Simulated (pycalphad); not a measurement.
Computed with pycalphad from the COST 507 light-alloy database (1999), at 1 atm. The data set is of 1999 and partly superseded. Kinetics are ignored, which matters at the lower temperatures.

**Question.** How does the equilibrium phase assembly of Ti-7.83W (at.%) change on cooling from 2850 K to 530 K?

**Answer.** 
```json
[
 {"T (K)": "2252.6", "phases above": "liquid", "phases below": "bcc + liquid"},
 {"T (K)": "2042.8", "phases above": "bcc + liquid", "phases below": "bcc"},
 {"T (K)": "1031.8", "phases above": "bcc", "phases below": "bcc + hcp"}
]
```
Changes were sought between steps of 40 K, so a narrower field can be missed.
